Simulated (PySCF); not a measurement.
Method: PBE-D3(BJ)/def2-TZVP // PBE0-D4/def2-SVP in PySCF 2.14.0. Gas-phase values, no solvent. One relaxed conformer stands for a flexible species; it need not be the lowest. Delta-SCF ions had no search for a lower state. Excitations are Tamm–Dancoff values on a coarser integration grid. The basis has no diffuse functions, so Rydberg states are missing or too high.

Reference species (SMILES): `Oc1ccccn1` (H–O–C–N torsion 0°) (neutral, multiplicity 1).

| Item | Result |
|---|---|
| T1 excitation (TDA) | 3.80 eV |
| LUMO | -1.71 eV |
| vertical ionisation energy (Delta-SCF) | 8.79 eV |
| S1 oscillator strength | 0.003 |

Changed species: `c1cc([nH]cc1)=O`.

Question: Predict the effect on the T1 excitation (TDA), LUMO, vertical ionisation energy (Delta-SCF) and S1 oscillator strength.

Answer: the T1 excitation (TDA) falls by 0.90 eV, to 2.90 eV; the LUMO decreases by 0.44 eV, to -2.15 eV; the vertical ionisation energy (Delta-SCF) decreases by 0.43 eV, to 8.36 eV; the S1 oscillator strength stays essentially unchanged.
